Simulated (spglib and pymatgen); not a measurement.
# Nd₃Co₁₁B₄: one structure

A powder of Nd3Co11B4 is hexagonal.

Simulated powder pattern, Fe Kα, λ = 1.93735 Å (kinematic, ideal powder, no thermal factors, no anomalous dispersion; the 18 strongest lines at most, above 1 %, up to 2θ = 90°):

```tsv
2θ (°)	I/Imax (%)
25.18	18
43.39	100
44.36	29
45.96	4.8
46.91	8.1
50.53	8.3
51.69	98
53.12	4.6
53.98	9.0
57.27	4.4
57.54	94
72.36	5.0
73.32	9.2
78.93	5.3
80.99	35
81.68	5.3
88.97	4.5
89.89	13
```

Q: Index the lines and give the lattice centring and cell parameters.

A: Centring P, a = 5.131 Å, b = 5.131 Å, c = 9.734 Å, α = 90.00°, β = 90.00°, γ = 120.00°. Lines: 25.18° (1 0 -1 0), 43.39° (1 0 -1 3), 44.36° (1 1 -2 0), 45.96° (1 1 -2 1), 46.91° (0004), 50.53° (1 1 -2 2), 51.69° (2 0 -2 0), 53.12° (2 0 -2 1), 53.98° (1 0 -1 4), 57.27° (2 0 -2 2), 57.54° (1 1 -2 3), 72.36° (2 0 -2 4), 73.32° (0006), 78.93° (1 0 -1 6), 80.99° (2 1 -3 3), 81.68° (3 0 -3 0), 88.97° (2 1 -3 4), 89.89° (1 1 -2 6). The structure behind the pattern has space group P6/mmm (No. 191); the lines alone need not fix it.

The structure is the DFT-relaxed one (GGA, GGA+U or r2SCAN) of Materials Project entry mp-5568. Analysis: spglib and pymatgen, 0.01 Å.
